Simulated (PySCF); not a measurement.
Gas-phase reaction: 2 SiCl3 + Si2H6 = 2 H3SiSiCl3

Method: PySCF energies plus ideal-gas RRHO corrections (1 bar). † marks an energy on the PBE0/def2-TZVP geometry and frequencies; other levels use their own. 6-31G* has spherical d functions here. Open shells (unrestricted): SiCl3 (multiplicity 2); the rest are closed-shell singlets. B3LYP is the form with VWN-RPA correlation. H3SiSiCl3: computed as isolated molecules; such fragments, hydroxides, amides, oligomers or adducts are transient or little studied in the gas.

| level | ΔH°(298 K), kJ |
|---|---|
| B3LYP/def2-TZVP† | -284 |
| BLYP/def2-TZVP† | -265 |
| HF/6-31G* | (withheld) |
| PBE/def2-TZVP† | (withheld) |
| LDA/def2-TZVP† | -338 |

Problem. Some entries are withheld; supply them.

Solution. 
- HF/6-31G*, ΔH°(298 K), kJ: -247
- PBE/def2-TZVP†, ΔH°(298 K), kJ: -289
